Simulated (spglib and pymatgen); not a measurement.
# RbVN₂ in I-42d

Space group I-42d (No. 122); a = b = 5.7813 Å, c = 8.1992 Å, α = β = γ = 90.00°

```
atom  site  symmetry       x       y       z
----  ----  --------  ------  ------  ------
Rb      4b      -4..  0.0000  0.0000  0.5000
V       4a      -4..  0.0000  0.0000  0.0000
N       8d       .2.  0.0527  0.7500  0.1250
```

### Question
Describe the stacking of atomic layers parallel to (101) and the surface mesh of an ideal cut.

### Answer
Surface mesh 5.781 Å × 5.790 Å, angle 120.0°, area 29.00 Å². The stacking repeats (up to a lateral shift) every 4.725 Å. Layers (atoms within 0.1 Å grouped), per mesh:

```csv
layer,height (Å),atoms,gap to next (Å)
1,0.00,Rb,0.59
2,0.59,N,0.59
3,1.18,Rb,1.18
4,2.36,V,0.34
5,2.70,N,0.25
6,2.95,N,0.25
7,3.20,N,0.34
8,3.54,V,1.18
```

Structure: Materials Project mp-1029312, relaxed with DFT. (spglib and pymatgen; tolerance 0.01 Å.)
